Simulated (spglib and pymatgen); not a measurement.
A powder of Be5Pd is cubic.

Simulated powder pattern, Co Kα, λ = 1.79026 Å (kinematic, ideal powder, no thermal factors, no anomalous dispersion; the 18 strongest lines at most, above 1 %, up to 2θ = 90°):

```csv
2θ (°),I/Imax (%)
30.07,100
34.87,54
50.13,48
59.58,60
62.52,14
73.62,4.7
81.53,18
84.12,17
```

**Question.** Assign Miller indices and find the cell.

**Answer.** With 1/d² = (h² + k² + l²)/a², the values of sin²θ stand in the ratios 3 : 4 : 8 : 11 : 12 : 16 : 19 : 20. Centring F, a = b = c = 5.976 Å, α = β = γ = 90.00°. Lines: 30.07° (111), 34.87° (200), 50.13° (220), 59.58° (311), 62.52° (222), 73.62° (400), 81.53° (331), 84.12° (420). The structure behind the pattern has space group F-43m (No. 216); the lines alone need not fix it.

Coordinates from mp-650 of the Materials Project (computed, not measured). Analysis: spglib and pymatgen, 0.01 Å.
